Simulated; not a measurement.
**W(110) / 3 layers Nb(110) / W(110): resistance against film thickness**

Aim: what a thin film of another metal adds to the resistance, first W(110) / 3 layers Nb(110) / W(110).

Calculated with an electronic-structure code; plane-wave DFT, PBE, PAW files; ballistic transport by layer matching (Landauer), zero bias; PAW set soft_1.

Most raw output is cut from this account.

## (1) The starting structure

The cell holds 12 atoms: 9 W and 3 Nb. Its edges and angles: a = 2.741 Å, b = 2.741 Å, c = 27.796 Å, α = 90.0°, β = 90.0°, γ = 109.5°. It derives from W and Nb. Regions: lead, 9 atoms (9 W); films, 3 atoms (3 Nb). The structure is stacked along c, and the current runs across the ab planes.

## (2) With 3 layers

The film is laid into the lead at the lead's in-plane lattice, and the cell closes on the lead's own image. The mesh across the current, 28×28, is finer than the density's, because channels open and close sharply across the zone. Energies from -1 to 1 eV in steps of 0.036 eV cover the slope of the Fermi function at 300 K, so the program can form a conductance.

Contents of input.yaml:

```yaml
crystal:
  lattice:
    - [1.5824, -2.2378515411, 0.0]
    - [1.5824, 2.2378515411, 0.0]
    - [0.0, 0.0, 27.7955809096]
  atoms:
    - { symbol: W, position: [0.0, 0.0, 0.0402555275] }
    - { symbol: W, position: [0.5, 0.5, 0.1207665824] }
    - { symbol: W, position: [0.0, 0.0, 0.2012776373] }
    - { symbol: W, position: [0.5, 0.5, 0.2817886922] }
    - { symbol: Nb, position: [0.0, 0.0, 0.367944304] }
    - { symbol: Nb, position: [0.5, 0.5, 0.4597444725] }
    - { symbol: Nb, position: [0.0, 0.0, 0.5515446411] }
    - { symbol: W, position: [0.5, 0.5, 0.6377002529] }
    - { symbol: W, position: [0.0, 0.0, 0.7182113078] }
    - { symbol: W, position: [0.5, 0.5, 0.7987223627] }
    - { symbol: W, position: [0.0, 0.0, 0.8792334176] }
    - { symbol: W, position: [0.5, 0.5, 0.9597444725] }
kpoints:
  mp_grid: { grid: [14, 14, 1] }
hamiltonian:
  xc: pbe
  pseudopotentials: { kind: paw, paw: { folder: soft_1 } }
scf:
  occupations: { method: fermi_dirac, width: 0.1 }
output:
  transmission: { leads: [[0, 1]], kmesh: [28, 28], e_range: [-1.0, 1.0], de: 0.036 }
  write_potential: true
  write_density: true
  volumetric_format: npy
  elf: true
```

Started as:

```
dft run input.yaml --threads 4 --pin off --max-ram 8192MiB --backend cpu --events-out ev --progress --plain --runs-dir out
```

Elapsed: 3.9 min, on 4 threads of Arm Neoverse V1, shared host; peak memory 1.2 GiB.

Numbers from this step:

| Item | Value |
| --- | --- |
| free energy | -107130.3721 eV |
| energy at zero smearing | -107130.2603 eV |
| Fermi energy | 21.10 eV |
| cell area | 7.082 Å² |
| step of the lead's potential | 3.8 meV |
| ballistic conductance of the lead | 9.08e14 S/m² |
| estimated errors of the lead's conductance | 0, 8.4, 1.1 % (band edges, k-mesh, distance from neutral) |
| lead conductance per cell | 0.8295 G₀ |
| conductance of the junction | 4.32e14 S/m² |
| junction conductance per cell | 0.3945 G₀ |
| estimated errors of the junction's conductance | 0.2, 0.1, 11.4, 1.4, 0.2 % (energy step, band edges, k-mesh, leads' steps, distance from neutral) |
| area resistance that the stack adds (contact term taken off, spin by spin) | 1.215 fΩ m² |

Per spin. The transmission, zone mean by energy, zero at the Fermi level:

| energy (eV) | transmission, zone mean |
| --- | --- |
| -1.000 | 0.349 |
| -0.892 | 0.378 |
| -0.856 | 0.391 |
| -0.820 | 0.386 |
| -0.712 | 0.374 |
| -0.640 | 0.388 |
| -0.532 | 0.394 |
| -0.424 | 0.423 |
| -0.352 | 0.412 |
| -0.244 | 0.385 |
| -0.136 | 0.376 |
| -0.064 | 0.389 |
| 0.008 | 0.393 |
| 0.044 | 0.400 |
| 0.116 | 0.413 |
| 0.224 | 0.382 |
| 0.332 | 0.363 |
| 0.404 | 0.355 |
| 0.512 | 0.352 |
| 0.620 | 0.384 |
| 0.692 | 0.394 |
| 0.800 | 0.407 |
| 0.872 | 0.418 |
| 0.980 | 0.440 |

Per spin. The open channels, zone mean, lead by energy, zero at the Fermi level:

| energy (eV) | open channels, zone mean, lead |
| --- | --- |
| -1.000 | 0.878 |
| -0.892 | 0.855 |
| -0.820 | 0.865 |
| -0.712 | 0.770 |
| -0.640 | 0.765 |
| -0.532 | 0.763 |
| -0.424 | 0.788 |
| -0.352 | 0.745 |
| -0.244 | 0.704 |
| -0.136 | 0.753 |
| -0.064 | 0.793 |
| 0.008 | 0.832 |
| 0.044 | 0.867 |
| 0.116 | 0.923 |
| 0.224 | 1.04 |
| 0.332 | 1.06 |
| 0.404 | 1.17 |
| 0.512 | 1.30 |
| 0.620 | 1.34 |
| 0.692 | 1.33 |
| 0.800 | 1.39 |
| 0.872 | 1.46 |
| 0.980 | 1.57 |

Transmission over k1 and k2. At 0.0080 eV from the Fermi level.

Values, 12 rows by 16 columns, each cell a mean:
```
1.73 1.26 0.85 0.67 0.00 0.00 0.00 0.27 0.96 0.68 0.00 0.00 0.42 0.99 1.05 1.59
0.92 0.76 0.85 0.80 0.05 0.00 0.00 0.00 0.00 0.00 0.04 0.02 0.43 1.00 1.00 1.00
0.48 0.44 0.50 0.39 0.41 0.31 0.02 0.00 0.00 0.02 0.18 0.59 0.09 0.51 0.57 0.56
0.06 0.00 0.00 0.12 0.86 0.86 0.33 0.03 0.11 0.16 0.30 0.68 0.61 0.11 0.00 0.00
0.16 0.00 0.00 0.00 0.15 0.29 0.08 0.26 0.61 0.61 0.71 0.09 0.08 0.05 0.04 0.32
1.05 0.40 0.00 0.00 0.00 0.12 0.33 0.91 0.96 0.74 0.52 0.01 0.00 0.00 0.16 1.12
0.95 0.68 0.00 0.02 0.00 0.28 0.60 0.77 0.86 0.39 0.14 0.03 0.00 0.00 0.00 0.27
0.00 0.00 0.01 0.15 0.34 0.38 0.62 0.50 0.27 0.11 0.29 0.69 0.17 0.00 0.00 0.00
0.06 0.00 0.01 0.21 0.61 0.64 0.08 0.01 0.00 0.03 0.47 0.94 0.49 0.13 0.00 0.00
0.95 1.00 1.00 0.75 0.14 0.18 0.08 0.00 0.00 0.00 0.01 0.11 0.36 0.65 0.87 0.65
1.23 1.03 1.00 1.00 0.00 0.00 0.04 0.31 0.18 0.00 0.00 0.00 0.40 0.75 0.91 1.08
1.92 1.54 0.99 0.95 0.05 0.02 0.15 1.11 1.06 0.38 0.00 0.06 0.36 0.78 1.07 1.80
```
Columns: k1 (b1) from -0.5 to 0.464; rows upwards: k2 (b2) from -0.5 to 0.464.

Open channels over k1 and k2. At 0.0080 eV from the Fermi level.

Values, 12 rows by 16 columns, each cell a mean:
```
1.86 1.37 1.00 1.57 0.00 0.00 0.00 0.49 1.71 1.22 0.00 0.00 0.43 1.00 1.06 1.67
1.00 1.00 1.08 1.73 0.57 0.08 0.00 0.00 0.00 0.00 0.20 0.29 0.43 1.00 1.00 1.00
0.76 1.00 0.98 2.57 2.00 1.51 0.24 0.00 0.00 0.24 0.96 1.00 0.92 0.63 0.57 0.57
0.49 0.00 0.12 1.35 2.18 2.80 2.29 0.57 0.57 0.82 1.47 1.06 1.00 0.71 0.00 0.00
0.33 0.00 0.00 0.00 0.94 2.29 1.73 1.16 1.29 1.04 1.27 1.14 0.71 0.27 0.08 0.57
1.88 0.73 0.00 0.00 0.00 0.86 1.12 1.94 2.00 1.63 1.00 0.43 0.00 0.00 0.29 2.00
1.71 1.22 0.00 0.08 0.14 0.96 1.06 1.67 1.86 1.37 1.20 0.71 0.00 0.00 0.00 0.49
0.00 0.00 0.10 0.88 1.00 1.61 1.37 1.00 1.00 1.41 2.88 2.55 1.06 0.08 0.00 0.00
0.49 0.00 0.08 0.82 1.00 1.04 1.00 0.14 0.14 0.47 1.92 2.37 2.00 1.27 0.00 0.00
1.00 1.00 1.00 1.00 0.61 0.86 0.49 0.00 0.00 0.00 0.12 1.35 2.14 2.22 1.31 1.43
1.29 1.04 1.00 1.00 0.00 0.00 0.08 0.57 0.33 0.00 0.00 0.00 0.73 1.10 1.00 1.16
2.49 1.63 1.00 1.00 0.37 0.12 0.29 2.00 1.88 0.73 0.00 0.49 0.67 1.08 1.12 1.94
```
Columns: k1 (b1) from -0.5 to 0.464; rows upwards: k2 (b2) from -0.5 to 0.464.

Electrostatic potential energy in the ca plane at fractional y = 0.000, with atoms of W and Nb within 0.2 Å of it. With pseudopotentials it is smooth inside the atoms' cores, unlike the true potential.

Values in eV, 5 rows by 16 columns, each cell a mean:
```
-21  15  20  13 -22  -3  21  21  -4 -35  13  21  22   2 -36   9
  3  20  18  19   2  14  19  20  15   2  20  19  20  17   1  19
 16  21  17  21  15  20  19  20  20  16  22  19  20  21  15  22
 -8  18  19  17  -9   8  20  21   9 -12  18  20  21  12 -13  16
-23  14  21  11 -24  -6  21  22  -8 -40  11  22  22  -2 -41   6
```
Columns run along c (16.0 Å, from fractional 0.04 to 0.61 of the cell; values clipped at the 3rd and 97th percentile), rows up along a (2.7 Å). Atoms in or near the plane, at fractional coordinates: W at (0.04, 0.00), W at (0.20, 0.00), Nb at (0.37, 0.00), Nb at (0.55, 0.00).

Valence density in the ca plane at fractional y = 0.000, with atoms of W and Nb within 0.2 Å of it. It is the smooth field of the valence electrons, not physical close to the nuclei.

Values in e/Å³, 5 rows by 16 columns, each cell a mean:
```
4.0 0.4 0.3 0.5 4.3 1.7 0.3 0.3 1.5 4.0 0.5 0.2 0.2 1.1 4.2 0.7
1.0 0.3 0.4 0.3 1.0 0.5 0.3 0.3 0.4 1.0 0.2 0.3 0.3 0.3 1.0 0.3
0.4 0.3 0.4 0.3 0.4 0.3 0.4 0.3 0.3 0.4 0.2 0.3 0.3 0.2 0.4 0.3
1.9 0.3 0.3 0.4 2.0 0.8 0.3 0.3 0.7 1.9 0.3 0.3 0.2 0.5 2.0 0.4
4.7 0.5 0.3 0.6 5.0 2.1 0.3 0.3 1.8 4.6 0.6 0.2 0.2 1.4 4.8 0.9
```
Columns run along c (16.0 Å, from fractional 0.04 to 0.61 of the cell), rows up along a (2.7 Å). Atoms in or near the plane, at fractional coordinates: W at (0.04, 0.00), W at (0.20, 0.00), Nb at (0.37, 0.00), Nb at (0.55, 0.00).

ELF in the ca plane at fractional y = 0.000, with atoms of W and Nb within 0.2 Å of it. It is the smooth field of the valence electrons, not physical close to the nuclei.

Values, 5 rows by 16 columns, each cell a mean:
```
0.56 0.35 0.37 0.35 0.57 0.43 0.40 0.40 0.43 0.63 0.33 0.35 0.38 0.39 0.64 0.35
0.37 0.40 0.35 0.39 0.38 0.33 0.39 0.41 0.29 0.41 0.33 0.30 0.34 0.29 0.42 0.32
0.34 0.46 0.37 0.45 0.33 0.41 0.40 0.43 0.34 0.27 0.40 0.30 0.34 0.36 0.27 0.40
0.48 0.37 0.35 0.35 0.50 0.34 0.39 0.40 0.32 0.56 0.30 0.31 0.35 0.29 0.58 0.30
0.47 0.37 0.40 0.37 0.47 0.46 0.41 0.41 0.48 0.52 0.36 0.37 0.39 0.44 0.52 0.39
```
Columns run along c (16.0 Å, from fractional 0.04 to 0.61 of the cell), rows up along a (2.7 Å). Atoms in or near the plane, at fractional coordinates: W at (0.04, 0.00), W at (0.20, 0.00), Nb at (0.37, 0.00), Nb at (0.55, 0.00).

The lead's potential steps by 3.8 meV from period to period, small in itself. The program estimates the junction's conductance to 11 % from the k-mesh, 0.2 % from the leads' distance from neutral and 1.4 % from their steps.

By hand: 1/G − 1/G_lead = 1/0.4316 − 1/0.9075 = 1.22 fΩ m² with G in 10¹⁵ S/m².

## (3) With 5 layers, film layers 5

The stack now holds 5 film layers; the k-mesh follows the cell, and the energies span -0.27 to 0.27 eV.

System of this step: W(110) / 5 layers Nb(110) / W(110). The cell holds 14 atoms: 9 W and 5 Nb. Cell: a = 2.741 Å, b = 2.741 Å, c = 32.899 Å, α = 90.0°, β = 90.0°, γ = 109.5°. It derives from W and Nb. Regions: lead, 9 atoms (9 W); films, 5 atoms (5 Nb). The structure is stacked along c, and the current runs across the ab planes.

Contents of input.yaml:

```yaml
crystal:
  lattice:
    - [1.5824, -2.2378515411, 0.0]
    - [1.5824, 2.2378515411, 0.0]
    - [0.0, 0.0, 32.898858936]
  atoms:
    - { symbol: W, position: [0.0, 0.0, 0.0340110814] }
    - { symbol: W, position: [0.5, 0.5, 0.1020332443] }
    - { symbol: W, position: [0.0, 0.0, 0.1700554072] }
    - { symbol: W, position: [0.5, 0.5, 0.2380775701] }
    - { symbol: Nb, position: [0.0, 0.0, 0.3108687049] }
    - { symbol: Nb, position: [0.5, 0.5, 0.3884288117] }
    - { symbol: Nb, position: [0.0, 0.0, 0.4659889186] }
    - { symbol: Nb, position: [0.5, 0.5, 0.5435490254] }
    - { symbol: Nb, position: [0.0, 0.0, 0.6211091322] }
    - { symbol: W, position: [0.5, 0.5, 0.693900267] }
    - { symbol: W, position: [0.0, 0.0, 0.7619224299] }
    - { symbol: W, position: [0.5, 0.5, 0.8299445928] }
    - { symbol: W, position: [0.0, 0.0, 0.8979667557] }
    - { symbol: W, position: [0.5, 0.5, 0.9659889186] }
kpoints:
  mp_grid: { grid: [14, 14, 1] }
hamiltonian:
  xc: pbe
  pseudopotentials: { kind: paw, paw: { folder: soft_1 } }
scf:
  occupations: { method: fermi_dirac, width: 0.1 }
output:
  transmission:
    leads: [[0, 1]]
    kmesh: [28, 28]
    e_range: [-0.27, 0.27]
    de: 0.036
  write_potential: true
  write_density: true
  volumetric_format: npy
```

It took 2.1 min on 4 threads; peak memory 1.5 GiB.

This step gave:

- free energy: -116234.9497 eV
- energy at zero smearing: -116234.7897 eV
- Fermi energy: 20.59 eV
- step of the lead's potential: 4.8 meV
- ballistic conductance of the lead: 9.13e14 S/m²
- estimated errors of the lead's conductance: 0, 8.4, 0.6 % (band edges, k-mesh, distance from neutral)
- lead conductance per cell: 0.8341 G₀
- conductance of the junction: 3.78e14 S/m²
- junction conductance per cell: 0.3456 G₀
- estimated errors of the junction's conductance: 0.2, 0, 9.8, 2.8, 0.1 % (energy step, band edges, k-mesh, leads' steps, distance from neutral)
- area resistance that the stack adds (contact term taken off, spin by spin): 1.549 fΩ m²

Per spin. The transmission, zone mean by energy, zero at the Fermi level:

| energy (eV) | transmission, zone mean |
| --- | --- |
| -0.270 | 0.311 |
| -0.234 | 0.314 |
| -0.198 | 0.313 |
| -0.162 | 0.326 |
| -0.126 | 0.333 |
| -0.090 | 0.333 |
| -0.054 | 0.345 |
| -0.018 | 0.344 |
| 0.018 | 0.343 |
| 0.054 | 0.342 |
| 0.090 | 0.361 |
| 0.126 | 0.375 |
| 0.162 | 0.387 |
| 0.198 | 0.363 |
| 0.234 | 0.347 |
| 0.270 | 0.338 |

The conductance of the junction is 3.8e14 S/m², 12 % under the 4.3e14 S/m² of the last finished run, no more than the error estimates, leads' steps apart, of 11 and 9.8 % together.

## (4) With 6 layers, film layers 6

The stack now holds 6 film layers; the k-mesh follows the cell, and the energies span -0.27 to 0.27 eV.

System of this step: W(110) / 6 layers Nb(110) / W(110). The cell holds 14 atoms: 8 W and 6 Nb. Its edges and angles: a = 2.741 Å, b = 2.741 Å, c = 33.213 Å, α = 90.0°, β = 90.0°, γ = 109.5°. It derives from W and Nb. Regions: lead, 8 atoms (8 W); films, 6 atoms (6 Nb). The structure is stacked along c, and the current runs across the ab planes.

input.yaml, the sections that differ from step 3:

```yaml
crystal:
  lattice:
    - [1.5824, -2.2378515411, 0.0]
    - [1.5824, 2.2378515411, 0.0]
    - [0.0, 0.0, 33.2126464081]
  atoms:
    - { symbol: W, position: [0.0, 0.0, 0.0336897505] }
    - { symbol: W, position: [0.5, 0.5, 0.1010692515] }
    - { symbol: W, position: [0.0, 0.0, 0.1684487524] }
    - { symbol: W, position: [0.5, 0.5, 0.2358282534] }
    - { symbol: Nb, position: [0.0, 0.0, 0.3079316699] }
    - { symbol: Nb, position: [0.5, 0.5, 0.384759002] }
    - { symbol: Nb, position: [0.0, 0.0, 0.461586334] }
    - { symbol: Nb, position: [0.5, 0.5, 0.538413666] }
    - { symbol: Nb, position: [0.0, 0.0, 0.615240998] }
    - { symbol: Nb, position: [0.5, 0.5, 0.6920683301] }
    - { symbol: W, position: [0.0, 0.0, 0.7641717466] }
    - { symbol: W, position: [0.5, 0.5, 0.8315512476] }
    - { symbol: W, position: [0.0, 0.0, 0.8989307485] }
    - { symbol: W, position: [0.5, 0.5, 0.9663102495] }
# kpoints, hamiltonian, scf, output: as in step 3
```

It took 2.1 min on 4 threads; peak memory 1.5 GiB; 7.7 min of CPU time.

Numbers from this step:

```
free energy                                                                : -110401.3242 eV
energy at zero smearing                                                    : -110401.1521 eV
Fermi energy                                                               : 20.26 eV
step of the lead's potential                                               : 18.6 meV
estimated errors of the lead's conductance                                 : 0, 8.4, 0.5 % (band edges, k-mesh, distance from neutral)
lead conductance per cell                                                  : 0.8344 G₀
conductance of the junction                                                : 3.79e14 S/m²
junction conductance per cell                                              : 0.3467 G₀
estimated errors of the junction's conductance                             : 0.1, 0, 9.8, 13.4, 0 % (energy step, band edges, k-mesh, leads' steps, distance from neutral)
area resistance that the stack adds (contact term taken off, spin by spin) : 1.541 fΩ m²
```

Per spin. The transmission, zone mean by energy, zero at the Fermi level:

| energy (eV) | transmission, zone mean |
| --- | --- |
| -0.270 | 0.302 |
| -0.234 | 0.299 |
| -0.198 | 0.326 |
| -0.162 | 0.312 |
| -0.126 | 0.332 |
| -0.090 | 0.345 |
| -0.054 | 0.342 |
| -0.018 | 0.350 |
| 0.018 | 0.348 |
| 0.054 | 0.341 |
| 0.090 | 0.338 |
| 0.126 | 0.345 |
| 0.162 | 0.346 |
| 0.198 | 0.341 |
| 0.234 | 0.343 |
| 0.270 | 0.340 |

The conductance of the junction is 3.8e14 S/m², 0.31 % over the 3.8e14 S/m² of the last finished run, within the error estimates, leads' steps apart, of 9.8 and 9.8 %. The estimate from the leads' steps, 13 %, is larger still.

[end of part 1 of 2]

[Logs are printed without paths, hosts, clocks, repeated set-up lines and the standing remarks that a program may print on its own settings, such as how far it seeks lower states.]

[Hosts, paths, dates, database ids (printed as entryN), source tags and the programs' standing remarks are cut or masked in the printed files.]
